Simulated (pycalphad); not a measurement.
CALPHAD calculation (pycalphad, COST 507 light-alloy database (1999)), 1 atm. These are 1990s assessments: newer ones move some temperatures and phases. Kinetics are ignored, which matters at the lower temperatures.

Task: How does the equilibrium phase assembly of Mn-74.12Fe (wt.%) change on cooling from 1777 °C to 227 °C?

Result: 
```csv
T (°C),phases above,phases below
1418.8,LIQUID,FCC_A1 + LIQUID
1396.9,FCC_A1 + LIQUID,FCC_A1
441.7,FCC_A1,BCC_A2 + FCC_A1
248.1,BCC_A2 + FCC_A1,BCC_A2 + CBCC_A12
```
Changes were sought between steps of 50 K, so a narrower field can be missed.

FCC_A1 is fcc; BCC_A2 is bcc; CBCC_A12 is α-Mn.
